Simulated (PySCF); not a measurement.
Gas-phase reaction: TaF5 + 5 Cl → TaCl5 + 5 F

Method: PySCF energies plus ideal-gas RRHO corrections (1 bar). † marks an energy on the PBE0/def2-TZVP geometry and frequencies. MP2 freezes the core. Open shells (unrestricted): Cl (multiplicity 2, electronic degeneracy 6), F (multiplicity 2, electronic degeneracy 6); the rest are closed-shell singlets. Spin-orbit splitting is ignored; it lowers the true energy and changes the entropy of Cl, F. B3LYP is the form with VWN-RPA correlation. Ta: scalar-relativistic def2 core potential, no spin-orbit coupling. MP2 isn't extrapolated to the basis-set limit; its ΔH°(298 K) is 895.6 kJ in def2-SVP and 851.5 kJ in def2-TZVPP. The harmonic model lacks anharmonicity and excited electronic states, which grow with temperature; levels with a mode under 35 cm⁻¹ are left out. Soft modes under 120 cm⁻¹ make the harmonic entropy rough for TaF5, TaCl5.

```
level               ΔE electronic, kJ  ΔH°(298 K), kJ  ΔS°(298 K), J/K  ΔG°(800 K), kJ
------------------  -----------------  --------------  ---------------  --------------
B3LYP/def2-TZVP†                  873             866               17             849
BLYP/def2-TZVP†                   940             932               17             916
M06-2X/def2-TZVP†                 799             792               17             775
MP2/def2-TZVPP†                   859             851               17             835
LDA/def2-TZVP†                    979             972               17             955
ωB97M-V/def2-TZVP†                816             808               17             792
```
ΔH° is lowest at M06-2X/def2-TZVP† and highest at LDA/def2-TZVP†. No reference value is set beside these.
